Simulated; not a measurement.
## Bethe-Salpeter calculation for SrTlBr3 (cubic perovskite) (Pm-3m)

Wanted: the optical gap of SrTlBr3 (cubic perovskite) (Pm-3m), as against its quasiparticle gap.

Calculated with an electronic-structure code; G0W0 and the Bethe-Salpeter equation on PBE, plane waves, PAW.

## (1) Starting point

Symmetry: Pm-3m, No. 221, cubic system. Conventional cell: a = 5.858 Å, b = 5.858 Å, c = 5.858 Å, α = 90.00°, β = 90.00°, γ = 90.00°. Tl has 12 Br at 4.14 Å nearest. Nearest to Sr lie 6 Br at 2.93 Å. Nearest to Br lie 2 Sr at 2.93 Å. It derives from SrTlF3. Farther neighbours and most contacts between anions are not listed.

The structure was relaxed with PBE-D3(BJ). The runs that relaxed it are not among those shown. Spin-orbit coupling is left out unless a step names it. The default PAW set here is soft_2. Its files were made with PBE.

## (2) G0W0 for the gap opening

G0W0 replaces the xc potential by the self-energy, built once from these orbitals. Only a window of levels is corrected, while the sums run over the empty bands that the input names.

This step: G0W0 on PBE, plane waves, PAW.

input.yaml

```yaml
crystal:
  lattice:
    - [5.8582312201, 0.0, 0.0]
    - [0.0, 5.8582312201, 0.0]
    - [0.0, 0.0, 5.8582312201]
  atoms:
    - { symbol: Tl, position: [0.0, 0.0, 0.0] }
    - { symbol: Sr, position: [0.5, 0.5, 0.5] }
    - { symbol: Br, position: [0.5, 0.5, 0.0] }
    - { symbol: Br, position: [0.5, 0.0, 0.5] }
    - { symbol: Br, position: [0.0, 0.5, 0.5] }
kpoints:
  mp_grid: { grid: [2, 2, 2] }
hamiltonian:
  xc: pbe
scf:
  occupations: { method: fixed }
gw:
  n_empty_bands: 600
  ecut_chi: 120.0
  qp_bands: [v2, c2]
  qp_kpoints: band_edges
  screening: { model: contour_deformation }
```

The run is started by

```
> dft run input.yaml --threads 4 --pin off --max-ram 17510MiB --backend cpu --events-out ev --progress --plain --runs-dir out
```

Numbers of over 12 decimals in the logs are rounded to 6 here.

The log of the run:

```text
Engine: dft, aarch64-unknown-linux-gnu
Pseudopotentials: kind: paw
Pseudopotential: Tl, paw, valence charge 13, recommended cutoff 420 eV (normal), Tl.paw
Pseudopotential: Sr, paw, valence charge 10, recommended cutoff 420 eV (normal), Sr.paw
Pseudopotential: Br, paw, valence charge 7, recommended cutoff 420 eV (normal), Br.paw
Functional definition: PBE
  parameter kappa = 0.804
  parameter beta = 0.066725
  exchange = pbe_x(kappa = kappa, mu = beta*pi^2/3)
  correlation = pbe_c(beta = beta)
Crystal: 5 atoms, lattice volume = 201.048 Å³
Basis set: ecut = 420 eV, 3887 PW (Γ)
Bands: 27, of which v1, the nominal top of the filled ones, is band 22 counted from 1 (21 counted from 0)
Symmetry: 48 space group operations
Space group: Pm-3m (ITA 221), of the structure as read, at distance tolerance 5.9e-5 Å
k-points: 4 of 8
Non-local potential: Tl, projectors of the file, l = 0: 2, l = 1: 2, l = 2: 2, l = 3: 1
Non-local potential: Sr, projectors of the file, l = 0: 3, l = 1: 2, l = 2: 2
Non-local potential: Br, projectors of the file, l = 0: 2, l = 1: 2, l = 2: 2
PAW form: soft (Blöchl's): semilocal exchange-correlation on the pseudo side does not see the compensation charge
PAW one-centre angular grid: Tl, 590 points (default); XC on 64 Gauss nodes
PAW one-centre angular grid: Sr, 110 points (default); XC on 64 Gauss nodes
PAW one-centre angular grid: Br, 110 points (default); XC on 64 Gauss nodes
Initial density: superposition of atomic densities (neutral atoms: chi_scale 0, normalization atom), corrected by the library's trained network
Initial wavefunctions: pseudopotential atomic-orbital guess
[...]
k-point 3: bands = [... 18 lower, 0.4105, 1.8235, 1.8235, 1.8235, 6.3094, 6.3094, 6.3094, 8.8722, ... 1 higher]
--- G₀W₀: contour deformation, 6 samples at zero and on the imaginary axis and 1 off it, 8 q-points, 600 empty bands' worth ---
  eigenvalues of the whole cell's RPA ε∞ on this k-mesh (on a slab, of 1 + 4πα/V) = 3.3300, 3.3300, 3.3300; static W/v taken at q = 0 is 0.300300
  bands read: the sum over 622 bands ends inside a degenerate multiplet in 1 slot, whose members it reads at an even weight; the widest, k=0: bands 622 to 623 (counted from 1) at 1/2 each
  gw.qp_kpoints: band_edges: 4 of 4 stored k-points solved, in 1 pass; an edge of the gap read off the rows below is read off those points alone
    ik  band        ε_KS         Σx   Σc(E_QP)       V_xc       Z   E_QP_lin       E_QP  E_QP is
     0    21      1.5373   -19.7216     2.4211   -15.8850  0.7640     0.0724     0.1218  root
     0    22      1.5373   -19.7216     2.4211   -15.8850  0.7640     0.0724     0.1218  root
     0    23      6.4335    -6.2493    -3.4664   -10.4481  0.7876     7.1801     7.1659  root
     0    24      6.4335    -6.2493    -3.4664   -10.4481  0.7876     7.1801     7.1659  root
     1    21      1.5025   -19.6363     2.4660   -15.7474  0.7611     0.0278     0.0796  root
     1    22      1.5025   -19.6363     2.4660   -15.7474  0.7611     0.0278     0.0796  root
     1    23      4.9951    -4.8372    -3.1034    -8.4409  0.8163     5.4995     5.4954  root
     1    24      6.0151    -5.7973    -3.3132    -9.7779  0.7988     6.6921     6.6825  root
[...]
3    21      1.8235   -19.5503     2.3979   -15.7725  0.7598     0.3961     0.4436  root
     3    22      1.8235   -19.5503     2.3979   -15.7725  0.7598     0.3961     0.4436  root
     3    23      6.3094    -6.5221    -3.3910   -10.6088  0.7902     7.0169     7.0051  root
     3    24      6.3094    -6.5221    -3.3910   -10.6088  0.7902     7.0169     7.0051  root
[key lines of the parts left out:]
SCF converged after 6 iterations
Free energy (F): -23345.463270 eV
Fermi energy:    1.823484 eV
```

The job ended after 43 s (4 threads of Arm Neoverse V2, shared host; peak memory 2.9 GiB; 2.8 min of CPU time).

Reading the cycles: dr2 is the Hartree energy of the density residual (eV), the measure of convergence; HF is the Harris–Foulkes estimate of the energy, which meets the free energy F at convergence.

This step gave:

```
bands summed                                 : 622
RPA ε∞ on this mesh (eigenvalues)            : 3.330, 3.330, 3.330
plane waves in the screening matrix          : 619
q-points in the mesh                         : 8
G0W0 gap on the mesh                         : 5.052 eV
k of the valence top                         : -0.5, -0.5, -0.5
k of the conduction bottom                   : 0, 0, -0.5
starting gap on the mesh                     : 3.172 eV
Z at the valence top                         : 0.7598
Z at the conduction bottom                   : 0.8163
least direct G0W0 gap on the computed points : 5.416 eV
```

The gap on the mesh goes from 3.17 eV to 5.05 eV, a correction of +1.88 eV. Between the two edge states, bare exchange in place of the xc potential would open the gap by 7.38 eV, and correlation takes back 5.50 eV.

The least gap on the mesh changes by +1.880 eV and the levels at the start's least direct gap part by 1.923 eV; the latter is taken as a rigid shift (scissors) of the empty bands in the next step.

## (3) The Bethe-Salpeter equation

Light makes an electron and a hole together. The Bethe-Salpeter equation adds their screened attraction and their exchange, in a window of bands around the gap. The screening is rebuilt for this mesh, statically, with 326 empty bands and 150 eV, which need not match the G0W0 run that gave the shift.

This step: Bethe-Salpeter equation with static RPA screening on PBE, plane waves, PAW.

input.yaml, the sections that differ from step 2:

```yaml
kpoints:
  mp_grid: { grid: [4, 4, 4] }
gw:
  n_empty_bands: 326
  ecut_chi: 150
  qp_bands: [v1, c1]
  qp_kpoints: []
  bse:
    transition_bands: [v9, c5]
    qp_source: scissors
    spin: both
    broadening: 0.1
    e_max: 10
    de: 0.1
    n_excitons: 12
    scissors: 1.923
# crystal, hamiltonian, scf: as in step 2
```

The log of the run:

```text
[...]
Crystal: 5 atoms, lattice volume = 201.048 Å³
Basis set: ecut = 420 eV, 3887 PW (Γ)
Bands: 27, of which v1, the nominal top of the filled ones, is band 22 counted from 1 (21 counted from 0)
[... 1 set-up line left out ...]
[...]
k-points: 10 of 64
[...]
SCF iter   1: F=—  HF=-23345.572314 eV  |F-HF|=—  |Δ(HF+E_count)|=         —  Δρ=6.90e-4  dr2=2.79e-3  ethr=1.77e-3  ⟨swp⟩=4.8  Hψ=1236  notcnv=0  defer=21
[...]
SCF iter   6: F=-23345.572632 eV  HF=-23345.572632 eV  |F-HF|=1.03e-8  |Δ(HF+E_count)|=   1.04e-7  Δρ=1.94e-6  dr2=9.60e-9  ethr=2.17e-10  ⟨swp⟩=10.4  Hψ=1505  notcnv=0
SCF 1 converged in 6 iterations: F = -23345.572632 eV  dr2 = 9.60e-9
[...]
NSCF: frozen V_eff on 10 k-points
G₀W₀ screening: q 1/10
[... further progress lines ...]
BSE kernel: spin channel 1/2
BSE solve: spin channel 1/2
BSE kernel: spin channel 2/2
BSE solve: spin channel 2/2
SCF converged after 6 iterations
Free energy (F): -23345.572632 eV
[...]
Internal energy: -23345.572632 eV  (E = F + TS)
E sigma→0 (E₀):  -23345.572632 eV
Fermi energy:    1.808982 eV
[...]
--- Band table (eV; the first three rows and the last of 10) ---
  k-point 0: bands = [... 18 lower, 1.3169, 1.5258, 1.5258, 1.5258, 6.4274, 6.4274, 6.4274, 7.1400, ... 1 higher]
  k-point 1: bands = [... 18 lower, 1.2405, 1.2676, 1.4888, 1.4888, 5.5504, 6.1884, 6.1884, 7.1940, ... 1 higher]
  k-point 2: bands = [... 18 lower, 1.2138, 1.2200, 1.4904, 1.4904, 4.9896, 6.0094, 6.0094, 7.2520, ... 1 higher]
  k-point 9: bands = [... 18 lower, 0.4044, 1.8090, 1.8090, 1.8090, 6.3031, 6.3031, 6.3031, 8.8717, ... 1 higher]
--- G₀W₀: static screening alone, 64 q-points, 326 empty bands' worth ---
[...]
no quasiparticle row is asked (gw.qp_kpoints: []): no self-energy is formed
--- BSE, the full Hamiltonian: transition bands 14..27 (1-based), QP source scissors Δ = 1.9230 eV, η = 0.1000 eV ---
  direct gap over the transition bands E_g = 5.4223 eV
  independent-particle ε₂ (isotropic): the first peak in photon energy that reaches 0.5 of the largest value on the photon grid stands at 6.1000 eV
  singlet: D = 2979 transitions (at most N_k N_v N_c = 64·9·6), matrices of 2.96 MB by symmetry, their asymmetry as assembled 4.48e-13
    solver: dense (2979 poles)
    ε₂ (isotropic): the first peak in photon energy that reaches 0.5 of the largest value on the photon grid stands at 4.7000 eV
    lowest excitons Ω (binding E_g − Ω): Ω1 = 4.7134 eV (0.7089 eV) Ω2 = 4.7134 eV (0.7089 eV) Ω3 = 4.7134 eV (0.7089 eV)
  triplet (exchange-off; dark — its exciton energies are the physical product): D = 2979 transitions (at most N_k N_v N_c = 64·9·6), matrices of 2.96 MB by symmetry, their asymmetry as assembled 4.48e-13
    solver: dense (2979 poles)
[...]
```

The job ended after 67 s (4 threads; peak memory 1.5 GiB).

Numbers from this step:

```yaml
rpa_eps_infinity_on_this_mesh_eigenvalues: 3.092, 3.092, 3.092
lowest_singlet_exciton: 4.713 eV
binding_of_the_lowest_state_below_the_direct_gap: 0.7089 eV
first_strong_exciton_over_a_fiftieth_of_the_strongest_listed: 4.731 eV
direct_gap_of_the_transition_levels: 5.422 eV
transitions_in_the_window: 2979
lowest_triplet_exciton: 4.668 eV
triplet_binding: 0.7544 eV
```

The binding is 1.3 times the screened Coulomb term of one mesh cell (0.56 eV), so it is not shown settled.

The lowest singlet stands at 4.713 eV, 0.709 eV under the least direct gap on its mesh.

Singlet. Lines of the exciton spectrum (strongest = 100):

```csv
position (eV),lines merged,label,"weight, relative"
4.713,3,binding 0.709 eV,0.0
4.731,3,binding 0.692 eV,100
4.893,3,binding 0.529 eV,0.0
4.902,3,binding 0.520 eV,0.0
```

Labels count from the least direct gap. A state built on deeper or higher bands can be bound though it lies near or above that gap.

The ε₂ has structure finer than the step of the table below, so its rows give means over 0.25 eV, whole bins alone (the curve runs from 0 to 10 eV). Peaks (eV: height): BSE xx=yy=zz 4.700: 9.58, 5.300: 5.22, 6.800: 4.03, 7.600: 2.07; no interaction, no local fields xx=yy=zz 6.100: 4.99, 6.900: 3.91, 8.500: 4.24.

Lorentzian half-width 0.1 eV; transition window only. Limits: finite bands, cutoff and mesh; no spin-orbit coupling; exciton not shown settled in the k mesh. ε₂ against photon energy; means over each step:

```csv
photon energy (eV),BSE xx=yy=zz,"no interaction, no local fields xx=yy=zz"
0.25,0.00190,9.7e-4
0.50,0.00386,0.00196
0.75,0.00593,0.00298
1.00,0.00818,0.00406
1.25,0.0107,0.00521
1.50,0.0136,0.00647
1.75,0.0170,0.00787
2.00,0.0211,0.00944
2.25,0.0262,0.0112
2.50,0.0329,0.0134
2.75,0.0417,0.0158
3.00,0.0541,0.0189
3.25,0.0723,0.0226
3.50,0.101,0.0274
3.75,0.152,0.0337
4.00,0.260,0.0422
4.25,0.566,0.0543
4.50,2.45,0.0730
4.75,7.13,0.105
5.00,3.13,0.175
5.25,4.22,0.454
5.50,2.79,1.06
5.75,1.96,2.21
6.00,1.76,4.23
6.25,1.16,3.75
6.50,1.22,2.87
6.75,2.94,3.69
7.00,1.67,3.44
7.25,0.834,1.89
7.50,1.33,1.70
7.75,1.53,1.46
8.00,0.629,0.784
8.25,0.370,1.58
8.50,0.395,3.43
8.75,0.318,1.44
9.00,0.193,1.04
9.25,0.106,1.00
9.50,0.124,0.717
9.75,0.0887,0.303
```

## (4) Results

| Quantity | Value |
| --- | --- |
| direct gap of the transition levels | 5.422 eV |
| lowest singlet exciton | 4.713 eV (not shown settled in the k mesh) |
| binding of the lowest state below the direct gap | 0.709 eV (not shown settled in the k mesh) |
| first strong exciton (over a fiftieth of the strongest listed) | 4.731 eV (not shown settled in the k mesh) |
| lowest triplet exciton | 4.668 eV (not shown settled in the k mesh) |
| BSE settings | 4×4×4 mesh, bands v9 to c5, scissors 1.923 eV, screening to 150 eV, broadening 0.1 eV |
| known limits | not at the basis limit; no spin-orbit coupling; coarse k mesh |

What this shows: The lowest singlet lies at 4.713 eV, 0.709 eV below the direct gap of 5.422 eV; it is dark (under 2 % of the strongest listed), and the first strong state is at 4.731 eV. The lowest triplet lies 45 meV below the lowest singlet, which need not be its partner. Averaged over the axes and within the window, the tallest peak of ε₂ lies at 6.1 eV without the electron-hole interaction and at 4.7 eV with it (not always the same feature), and its height goes from 5.0 to 9.6; the share of the area under ε₂ that lies below the direct gap goes from 4 % (broadening alone) to 52 %. One cell of this mesh carries a screened Coulomb term of about 0.56 eV (Madelung constant of a cube times e² over ε∞ and the supercell's size), and the binding is 1.3 times that, so this mesh alone does not show it settled. A rigid shift treats all transitions alike. In the G0W0 table the openings from the upper filled bands to the empty bands at the same k run from +1.92 to +2.15 eV (median +2.08), where the shift is +1.92 eV, so peaks stand off by such differences. Screening is static and electronic alone, with no phonons, and the spectrum holds only transitions inside the band window. The 2×2×2 mesh is coarse for this cell (its supercell is 12 Å along the shortest edge). The RPA ε∞ on it, from the PBE start, is 3.33; such meshes misread the long-range screening, most where the gap is narrow. Where an edge is built on 6p states of lead, bismuth or thallium, scalar-relativistic gaps usually stand too wide, by a few tenths to over one eV. This is the ideal cubic cell; many perovskites, halides above all, are cubic only on average, and local tilts or off-centring can widen the gap. The many-body steps are scalar-relativistic: spin-orbit coupling is not in them.

[Paths, hosts, dates, memory and timing lines, banners, echoed tables and standing remarks are left out of the program output.]

[Logs are printed without paths, hosts, clocks, repeated set-up lines and the standing remarks that a program may print on its own settings, such as how far it seeks lower states.]

[Runs of the session that timed out or met a known fault of the program may be left out.]

[Cells called generated may have been cut or substituted from an entry of the Crystallography Open Database or the Materials Project.]

[Hosts, paths, dates, database ids (printed as entryN), source tags and the programs' standing remarks are cut or masked in the printed files.]
